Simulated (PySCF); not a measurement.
Gas-phase reaction: SnF2 + H2 = SnH2 + F2

Method: PySCF energies plus ideal-gas RRHO corrections (1 bar). † marks an energy on the PBE0/def2-TZVP geometry and frequencies; other levels use their own. CCSD(T) freezes the core. All species are closed-shell singlets. Sn: scalar-relativistic def2 core potential, no spin-orbit coupling. SnH2: computed as isolated molecules; such fragments, hydroxides, amides, oligomers or adducts are transient or little studied in the gas. CCSD(T) isn't extrapolated to the basis-set limit.

```json
[
 {"level": "CCSD(T)/def2-TZVPP†", "ΔH°(298 K), kJ": "743"},
 {"level": "HF/def2-TZVP†", "ΔH°(298 K), kJ": "…"},
 {"level": "PBE/def2-TZVP†", "ΔH°(298 K), kJ": "738"},
 {"level": "PBE0/def2-TZVP", "ΔH°(298 K), kJ": "…"},
 {"level": "ωB97M-V/def2-TZVP†", "ΔH°(298 K), kJ": "755"}
]
```

### Question
Complete the blanks.

### Answer

- HF/def2-TZVP†, ΔH°(298 K), kJ: 771
- PBE0/def2-TZVP, ΔH°(298 K), kJ: 745
